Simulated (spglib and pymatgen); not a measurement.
```cif
data_Be4Cr8O16
_chemical_formula_sum 'Be4 Cr8 O16'
_space_group_name_H-M_alt 'Pnma'
_space_group_IT_number 62
_space_group_name_Hall '-P 2ac 2n'
_cell_length_a 9.81140
_cell_length_b 5.70841
_cell_length_c 4.54221
_cell_angle_alpha 90.000
_cell_angle_beta 90.000
_cell_angle_gamma 90.000
loop_
_atom_site_label
_atom_site_type_symbol
_atom_site_symmetry_multiplicity
_atom_site_Wyckoff_symbol
_atom_site_fract_x
_atom_site_fract_y
_atom_site_fract_z
_atom_site_occupancy
Be1 Be 4 c 0.09299 0.25000 0.43069 1
Cr1 Cr 4 c 0.23028 0.75000 0.49740 1
Cr2 Cr 4 a 0.00000 0.00000 0.00000 1
O1 O 4 c 0.09232 0.25000 0.77747 1
O2 O 4 c 0.43963 0.25000 0.22962 1
O3 O 8 d 0.16338 0.02308 0.26033 1
```

Question: Do the factor-group analysis of the Γ-point phonons.

Answer: Point group mmm, 28 atoms in the primitive cell, 84 modes. Γ = 11Ag + 7B1g + 11B2g + 7B3g + 10Au + 14B1u + 10B2u + 14B3u. Acoustic: B1u + B2u + B3u. IR active: 13B1u + 9B2u + 13B3u. Raman active: 11Ag + 7B1g + 11B2g + 7B3g. Silent: 10Au. (Labels as in phonopy's character tables, standard setting.)

Question: Can this crystal be polar, piezoelectric or chiral, and how many independent tensor components has it?

Answer: 
| Property | Result |
|---|---|
| Point group | mmm |
| Centre of inversion | yes |
| Chiral (Sohncke) group | no |
| Spontaneous polarisation | forbidden |
| Dielectric tensor | 3 independent; non-zero ε11, ε22, ε33 |
| Piezoelectric tensor | all zero |
| Elastic tensor | 9 independent; non-zero C11, C12, C13, C22, C23, C33, C44, C55, C66 |

(Cartesian frame: a along x, b in the xy plane; Voigt indices.)

Structure: Materials Project mp-1193887, relaxed with DFT. (spglib and pymatgen; tolerance 0.01 Å.)
